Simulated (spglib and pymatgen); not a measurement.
# Li₃Pt in Fm-3m

Space group Fm-3m (No. 225); a = 6.015 Å, b = 6.015 Å, c = 6.015 Å, α = 90.00°, β = 90.00°, γ = 90.00°

| atom | site | symmetry | x | y | z |
|---|---|---|---|---|---|
| Li | 8c | -43m | 0.2500 | 0.2500 | 0.2500 |
| Li | 4b | m-3m | 0.5000 | 0.5000 | 0.5000 |
| Pt | 4a | m-3m | 0.0000 | 0.0000 | 0.0000 |

Question: Do the factor-group analysis of the Γ-point phonons.

Answer: Point group m-3m, 4 atoms in the primitive cell, 12 modes. Γ = T2g + 3T1u. Acoustic: T1u. IR active: 2T1u. Raman active: T2g. Silent: none. (Labels as in phonopy's character tables, standard setting.)

Question: State what symmetry allows for the dielectric, piezoelectric and elastic tensors.

Answer: 
```
Item                                                                                    Value
------------------------  -------------------------------------------------------------------
Point group                                                                              m-3m
Centre of inversion                                                                       yes
Chiral (Sohncke) group                                                                     no
Spontaneous polarisation                                                            forbidden
Dielectric tensor                                       1 independent; non-zero ε11, ε22, ε33
Piezoelectric tensor                                                                 all zero
Elastic tensor            3 independent; non-zero C11, C12, C13, C22, C23, C33, C44, C55, C66
```

(Cartesian frame: a along x, b in the xy plane; Voigt indices.)

Coordinates from mp-867227 of the Materials Project (computed, not measured). By spglib and pymatgen, symprec 0.01 Å.
